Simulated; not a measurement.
A self-consistent single point of HfPt₃ (P1, 4 atoms in the cell) with the unnamed code.

Level of theory: PBE (plane waves, PAW; the unnamed code).

```
CELL_PARAMETERS angstrom
      0.00000     3.48270     3.48270
      3.48270     0.00000     3.48270
      3.48270     3.48270     0.00000
ATOMIC_POSITIONS crystal
  Hf 0.00812 0.01459 0.98209
  Pt 0.49895 0.49226 0.50327
  Pt 0.24372 0.24441 0.26288
  Pt 0.74921 0.74874 0.75176
```

Reference input (self-consistent single point, DFT, PBE, plane waves, default PAW files): basis.ecutwfc = 30.9 Ry; kpoints.mp_grid.grid = 7 7 7; hamiltonian.xc = pbe; hamiltonian.pseudopotentials = {kind: paw} (the program's default PAW files); scf.occupations.method = fermi_dirac; scf.occupations.width = 0.0073 Ry. This run's input differs from it in these lines:

Input for the unnamed code:
```diff
@@ -12,3 +12,3 @@
 basis:
-  ecutwfc: 30.9 Ry
+  ecutwfc: 21.7 Ry
 kpoints:
```

Log, with long lists cut:

```
SCF iter   1: F=—  HF=-53291.073217 eV  |F-HF|=—  |Δ(HF+E_count)|=         —  Δρ=9.87e-3  dr2=7.30e-2  ethr=1.77e-3  ⟨swp⟩=3.8  Hψ=23879  notcnv=0
all-band conjugate gradients solve this SCF's bands
preconditioner: auto → Kerker (q_TF=auto, 2.704 Å⁻¹)
SCF iter   2: F=—  HF=-53291.048690 eV  |F-HF|=—  |Δ(HF+E_count)|=   2.45e-2  Δρ=5.53e-3  dr2=2.30e-2  ethr=9.13e-5  ⟨swp⟩=2.0  Hψ=13072  notcnv=0
SCF iter   3: F=—  HF=-53291.046847 eV  |F-HF|=—  |Δ(HF+E_count)|=   1.84e-3  Δρ=2.05e-3  dr2=4.26e-3  ethr=2.88e-5  ⟨swp⟩=1.0  Hψ=8228  notcnv=0
SCF iter   4: F=—  HF=-53291.046244 eV  |F-HF|=—  |Δ(HF+E_count)|=   6.04e-4  Δρ=4.01e-4  dr2=1.57e-4  ethr=5.33e-6  ⟨swp⟩=1.0  Hψ=8234  notcnv=0
SCF iter   5: F=—  HF=-53291.046240 eV  |F-HF|=—  |Δ(HF+E_count)|=   4.12e-6  Δρ=1.09e-4  dr2=1.86e-5  ethr=1.96e-7  ⟨swp⟩=2.1  Hψ=12897  notcnv=0
SCF iter   6: F=—  HF=-53291.046236 eV  |F-HF|=—  |Δ(HF+E_count)|=   4.03e-6  Δρ=1.67e-5  dr2=2.23e-7  ethr=2.32e-8  ⟨swp⟩=2.2  Hψ=11286  notcnv=0
SCF iter   7: F=-53291.046236 eV  HF=-53291.046236 eV  |F-HF|=6.20e-9  |Δ(HF+E_count)|=   1.74e-7  Δρ=6.39e-6  dr2=2.09e-8  ethr=1.25e-10  ⟨swp⟩=4.7  Hψ=29179  notcnv=0
SCF 1 converged in 7 iterations: F = -53291.046236 eV  dr2 = 2.09e-8
Free energy (F): -53291.046236 eV
Internal energy: -53290.954671 eV  (E = F + TS)
E sigma→0 (E₀):  -53291.000453 eV
Entropy (-TS):   -0.091565 eV (-22.891 meV/atom)
Fermi energy:    16.603685 eV
--- Forces (eV/Å), atoms counted from 1 ---
  atom   1  Hf     0.02031429     0.02937958    -0.03723712
  atom   2  Pt     0.00136770    -0.00950318     0.01419120
  atom   3  Pt    -0.01294088    -0.00763810    -0.00807998
  atom   4  Pt    -0.00874094    -0.01225315     0.03117390
--- Stress (GPa, compression-positive) ---
      -26.195850      -0.005420      -0.024987
       -0.005420     -26.215483      -0.082726
       -0.024987      -0.082726     -26.342466
  P = ⅓ Tr σ = -26.2513 GPa (-262.513 kbar)
  The stress holds the Pulay correction. Without it, at fixed plane waves, as pw.x and ABINIT print it: P = -39.0065 GPa
```

The run converged in 7 iterations. Against the reference run the free energy goes up by 166 meV/atom, the pressure goes from -26.09 to -26.25 GPa and the largest force goes from 0.034 to 0.052 eV/Å.

The starting cell was generated: these elements placed on a structure prototype, without a prior relaxation; it need not be a known phase or ordering of this composition. Its atoms were displaced at random. Spin polarisation is off. The unnamed code's pressure includes its estimate of the finite-basis (Pulay) stress. Without the estimate this run gives -39.01 GPa. The cutoff lies below the one recommended for these files.
